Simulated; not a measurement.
Molecule: sum formula SiNHCl3, charge -1, multiplicity 1. It need not be the lowest isomer of its formula. Whether it binds its extra electron was not tested at this geometry. 
Coordinates optimised at B3LYP-D3(BJ)/def2-TZVP:
```xyz
6

Si     0.4767     0.0976     0.0790
Cl    -0.0308    -1.3090    -1.4598
Cl    -0.5393    -0.6887     1.7419
Cl    -0.8077     1.7140    -0.5051
N      2.0215     0.3844     0.4279
H      2.5998     0.7663    -0.3109
```
Charge -1, spin multiplicity 1.

Basis-set convergence of Hartree-Fock and CCSD(T) correlation energies (hartree) with the program. Valence correlation only, unless marked. No spin-orbit coupling. No relativistic terms.

```json
[
 {"basis": "aug-cc-pV(D+d)Z", "functions": "160", "E(HF)": "-1722.70870", "E(corr, CCSD(T))": "-0.81073"},
 {"basis": "aug-cc-pV(T+d)Z", "functions": "289", "E(HF)": "-1722.77689", "E(corr, CCSD(T))": "-1.02121"},
 {"basis": "aug-cc-pV(Q+d)Z", "functions": "482", "E(HF)": "-1722.79261", "E(corr, CCSD(T))": "-1.09341"}
]
```

Extrapolating the two largest sets (X = 3 and 4) as X^-3: E(corr) = (64·(-1.09341) - 27·(-1.02121))/37 = -1.1461 Eh, an estimate of the basis-set limit. The largest set recovers 95.4 % of it, the smallest 70.7 %.
